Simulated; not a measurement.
Geometry (Å), basis def2-TZVPD:
```xyz
6

C     -1.10483     0.00685    -0.02646
N      0.31271    -0.00194     0.00749
C      1.47684    -0.00916     0.03536
H     -1.46004    -0.68902    -0.78610
H     -1.49902    -0.29209     0.94448
H     -1.46201     1.00853    -0.26424
```

Output of a run of the program:

```
WARN dft: RAYON_NUM_THREADS=1 ignored (pool sized by the plan → 1); use --threads N
Functional definition: wB97X-V
integrals: 0.05 GiB planned
680 factors; their error is unknown
integrals: 0.08 GiB planned
241 factors; integrals over basis functions are off by at most 2.1e-5 eV
mean field: 0.71 GiB planned
mean field evaluation 1: about -3590.5836 eV, gradient 4.9e1 eV
mean field evaluation 2: about -3576.6526 eV, gradient 7.7e1 eV
mean field evaluation 4: about -3600.0998 eV, gradient 2.2e0 eV
mean field evaluation 8: about -3600.1553 eV, gradient 2.6e-1 eV
mean field evaluation 16: about -3600.1528 eV, gradient 1.5e-4 eV
mean field -3600.15281369 eV, -132.3031756321 hartree, gradient 5.5e-5 eV, S^2 0.780290; 2 other end points of the search recorded, 0 dependent functions left out
reference -3600.15281265 eV, -132.3031755935 hartree; 11, 10 occupied and 127, 128 virtual orbitals, 680 factors
Total energy: -3600.15281265 eV, -132.3031755935 hartree
```

Task: Write an input that produces this run.

Result: One answer among several that fit: 
Input for the program:
```yaml
crystal:
  periodic: [false, false, false]
  atoms:
    - {symbol: C, position_ang: [-1.10482799, 0.00685239, -0.02645507]}
    - {symbol: N, position_ang: [0.31271397, -0.00193952, 0.00748792]}
    - {symbol: C, position_ang: [1.47683890, -0.00915969, 0.03536285]}
    - {symbol: H, position_ang: [-1.46003960, -0.68901516, -0.78610308]}
    - {symbol: H, position_ang: [-1.49901660, -0.29209176, 0.94448251]}
    - {symbol: H, position_ang: [-1.46200701, 1.00852736, -0.26424163]}
basis:
  gaussian:
    orbitals: def2-TZVPD
hamiltonian:
  xc: {name: wB97X-V}
total_charge: 1
magnetization: {spin_polarized: true, initial_magnetization: 1}
```
